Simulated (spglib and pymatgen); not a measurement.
Ba3Sn5: orthorhombic, a = 11.1587 Å, b = 9.1509 Å, c = 11.2560 Å, α = 90.00°, β = 90.00°, γ = 90.00°.

Question: Give the spacings of the planes (312) and (221) and the angle between them.

Answer: d(312) = 2.939 Å, d(221) = 3.375 Å, angle between normals 29.4°; both lie in the zone [-3 1 4].

Question: Compute d for (2 -1 -1) and (-2 3 2) and their interplanar angle.

Answer: d(2 -1 -1) = 4.387 Å, d(-2 3 2) = 2.417 Å, angle between normals 152.6°; both lie in the zone [1 -2 4].

Question: Give the spacings of the planes (2 1 -1) and (3 -1 0) and the angle between them.

Answer: d(2 1 -1) = 4.387 Å, d(3 -1 0) = 3.446 Å, angle between normals 56.8°; both lie in the zone [-1 -3 -5].

Coordinates from mp-18636 of the Materials Project (computed, not measured). (spglib and pymatgen; tolerance 0.01 Å.)
